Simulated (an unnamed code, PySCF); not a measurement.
Another site gives an ion 52964.85 eV lower (`O=[CH][GeH3]`) at the level PBE-D3(BJ)/def2-TZVP // TPSSh-D3(BJ)/def2-TZVP (PySCF).

All values below come from the unnamed code with frozen-core CCSD(T)/cc-pVTZ // TPSSh-D3(BJ)/def2-TZVP.

Input for the unnamed code:
```yaml
crystal:
  periodic: [false, false, false]
  atoms:
    - { symbol: N, position_ang: [2.309759, -0.748407, -0.587617] }
    - { symbol: C, position_ang: [1.363035, -0.168786, -0.271972] }
    - { symbol: C, position_ang: [0.137997, 0.511372, 0.12319] }
    - { symbol: C, position_ang: [-1.072786, -0.428898, 0.130572] }
    - { symbol: O, position_ang: [-1.965889, -0.313952, 0.924181] }
    - { symbol: H, position_ang: [-0.073391, 1.309158, -0.599701] }
    - { symbol: H, position_ang: [0.241946, 0.969345, 1.10817] }
    - { symbol: H, position_ang: [-1.079969, -1.204492, -0.65887] }
basis:
  gaussian: { orbitals: cc-pVTZ }
correlation:
  method: ccsd_t
```

Output:

```
Functional definition: HF
1125 factors; integrals over basis functions are off by at most 9.1e-4 eV
mean field evaluation 1: about -6654.3431 eV, gradient 4.5e1 eV
mean field evaluation 2: about -6654.6679 eV, gradient 4.5e1 eV
mean field evaluation 4: about -6659.2601 eV, gradient 4.9e0 eV
mean field evaluation 8: about -6659.3753 eV, gradient 7.6e-1 eV
mean field evaluation 16: about -6659.3778 eV, gradient 2.3e-6 eV
mean field -6659.37782513 eV, -244.7276211852 hartree, gradient 2.3e-6 eV, S^2 0.000000; 0 other end points of the search recorded, 0 dependent functions left out
5 core orbitals not correlated
reference -6659.37782513 eV, -244.7276211852 hartree; 13, 13 occupied and 174, 174 virtual orbitals, 1125 factors
second order -24.15381073 eV of doubles, -0.00000000 eV of singles
cycle   1  -23.63260260 eV  change    5.2e-1 eV  update   1.3e-1
cycle   2  -24.34878755 eV  change   -7.2e-1 eV  update   4.0e-2
cycle   3  -24.52047984 eV  change   -1.7e-1 eV  update   1.9e-2
cycle   4  -24.50950089 eV  change    1.1e-2 eV  update   5.3e-3
cycle   5  -24.51054459 eV  change   -1.0e-3 eV  update   2.3e-3
cycle   6  -24.51256431 eV  change   -2.0e-3 eV  update   7.4e-4
cycle   7  -24.51257493 eV  change   -1.1e-5 eV  update   2.7e-4
cycle   8  -24.51246360 eV  change    1.1e-4 eV  update   9.1e-5
cycle   9  -24.51248211 eV  change   -1.9e-5 eV  update   4.0e-5
cycle  10  -24.51248983 eV  change   -7.7e-6 eV  update   1.7e-5
perturbative correction -1.17925056 eV, -0.0433366587 hartree
Total energy: -6685.06956553 eV, -245.6717752302 hartree
```

Cost: about 2.6 core-minutes (a rough figure).
